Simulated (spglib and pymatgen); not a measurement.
Hg in P6/mmm

Space group P6/mmm (No. 191); a = b = 5.467 Å, c = 3.185 Å, α = β = 90.00°, γ = 120.00°

```json
[
 {"atom": "Hg", "site": "2d", "symmetry": "-6m2", "x": "0.3333", "y": "0.6667", "z": "0.5000"},
 {"atom": "Hg", "site": "1a", "symmetry": "6/mmm", "x": "0.0000", "y": "0.0000", "z": "0.0000"}
]
```

**Question.** List all atoms of the conventional cell.

**Answer.** 3 atoms, in fractional coordinates:

```tsv
atom	x	y	z
Hg	0.3333	0.6667	0.5000
Hg	0.6667	0.3333	0.5000
Hg	0.0000	0.0000	0.0000
```

Structure: Materials Project mp-10861, relaxed with DFT. Worked out with spglib and pymatgen to 0.01 Å.
